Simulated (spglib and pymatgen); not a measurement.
KBaPSe$_{4}$: one structure

```cif
data_Ba4K4P4Se16
_chemical_formula_sum 'K4 Ba4 P4 Se16'
_space_group_name_H-M_alt 'Pnma'
_space_group_IT_number 62
_space_group_name_Hall '-P 2ac 2n'
_cell_length_a 12.71452
_cell_length_b 7.12019
_cell_length_c 10.31586
_cell_angle_alpha 90.000
_cell_angle_beta 90.000
_cell_angle_gamma 90.000
loop_
_atom_site_label
_atom_site_type_symbol
_atom_site_symmetry_multiplicity
_atom_site_Wyckoff_symbol
_atom_site_fract_x
_atom_site_fract_y
_atom_site_fract_z
_atom_site_occupancy
K1 K 4 c 0.13042 0.25000 0.33338 1
Ba1 Ba 4 c 0.14209 0.25000 0.88067 1
P1 P 4 c 0.17354 0.75000 0.10435 1
Se1 Se 4 c 0.42378 0.25000 0.42430 1
Se2 Se 4 c 0.08051 0.75000 0.28679 1
Se3 Se 8 d 0.27703 0.00136 0.10597 1
```

Task: Which lines does a powder of this crystal give with neutron radiation (λ = 1.5401 Å)?

Result: Simulated powder pattern, neutron, λ = 1.5401 Å (kinematic, ideal powder, no thermal factors, coherent scattering alone; the 30 strongest lines at most, above 1 %, up to 2θ = 90°):

| 2θ (°) | d (Å) | I/Imax (%) | hkl |
|---|---|---|---|
| 11.03 | 8.011 | 22 | (101) |
| 13.91 | 6.357 | 25 | (200) |
| 15.10 | 5.860 | 21 | (011) |
| 18.54 | 4.780 | 20 | (102) |
| 18.69 | 4.742 | 20 | (210) |
| 27.20 | 3.275 | 100 | (302) |
| 27.38 | 3.253 | 23 | (121) |
| 28.71 | 3.106 | 43 | (220) |
| 29.50 | 3.025 | 29 | (203) |
| 30.00 | 2.975 | 35 | (312) |
| 31.29 | 2.855 | 91 | (122) |
| 32.12 | 2.784 | 23 | (213) |
| 33.98 | 2.636 | 20 | (321) |
| 34.75 | 2.579 | 21 | (004) |
| 37.59 | 2.390 | 22 | (204) |
| 37.90 | 2.371 | 55 | (420) |
| 46.47 | 1.952 | 58 | (423) |
| 51.27 | 1.780 | 41 | (040) |
| 51.65 | 1.768 | 32 | (125) |
| 52.25 | 1.749 | 33 | (613) |
| 52.36 | 1.745 | 24 | (424) |
| 55.07 | 1.666 | 24 | (712) |
| 55.82 | 1.645 | 19 | (325) |
| 59.00 | 1.564 | 51 | (342) |
| 64.85 | 1.436 | 23 | (633) |
| 67.33 | 1.389 | 19 | (732) |
| 74.43 | 1.273 | 18 | (725) |
| 75.94 | 1.252 | 25 | (10 1 0)+(427) |
| 83.92 | 1.152 | 20 | (162)+(816) |
| 86.80 | 1.121 | 37 | (843)+(10 3 0) |

Coordinates from mp-18156 of the Materials Project (computed, not measured). Analysis: spglib and pymatgen, 0.01 Å.
